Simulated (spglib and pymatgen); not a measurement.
Rb₂Te₃: orthorhombic, a = 16.2468 Å, b = 10.7527 Å, c = 4.7923 Å, α = 90.00°, β = 90.00°, γ = 90.00°.

Compute d for (122) and (221) and their interplanar angle.

d(122) = 2.169 Å, d(221) = 3.274 Å, angle between normals 23.4°; both lie in the zone [-2 3 -2].

Compute d for (1 -2 1) and (211) and their interplanar angle.

d(1 -2 1) = 3.494 Å, d(211) = 3.853 Å, angle between normals 62.9°; both lie in the zone [-3 1 5].

Compute d for (331) and (132) and their interplanar angle.

d(331) = 2.536 Å, d(132) = 1.977 Å, angle between normals 27.9°; both lie in the zone [3 -5 6].

Structure: Materials Project mp-2095, relaxed with DFT. Worked out with spglib and pymatgen to 0.01 Å.
